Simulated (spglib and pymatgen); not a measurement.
Film: GdIn, P4/mmm (No. 123), a = b = 3.8381 Å, c = 3.7119 Å, α = β = γ = 90.00°.

Substrate: Ge, Fd-3m, origin choice 1 (No. 227), a = b = c = 5.6749 Å, α = β = γ = 90.00°; face (110).

Q: How well do low-index faces of GdIn match Ge (110)? Give a small common cell within about 3 % in length and 1 % in angle.

A: One answer among several that fit: lattice matching after Zur and McGill, cells up to 250 Å², about 3 % in length and 1 % in angle, strain as put on the film; geometry alone, chemistry at the interface ignored.

```tsv
film face	film meshes	substrate meshes	area (Å²)	side 1 (Å)	side 2 (Å)	angle (°)	strain 1 (%)	strain 2 (%)
(001)	none	–	–	–	–	–	–	–
(100)	16	10	227.7	13.90	16.54	82.0	+2.8	-3.0
(110)	9	8	182.2	11.35	16.05	90.0	+1.9	-1.4
(101)	9	8	182.2	11.35	16.05	90.0	+0.0	-1.3
```

Ge: Coordinates from mp-32 of the Materials Project (computed, not measured).

The structure is the DFT-relaxed one (GGA, GGA+U or r2SCAN) of Materials Project entry mp-19819. (spglib and pymatgen; tolerance 0.01 Å.)
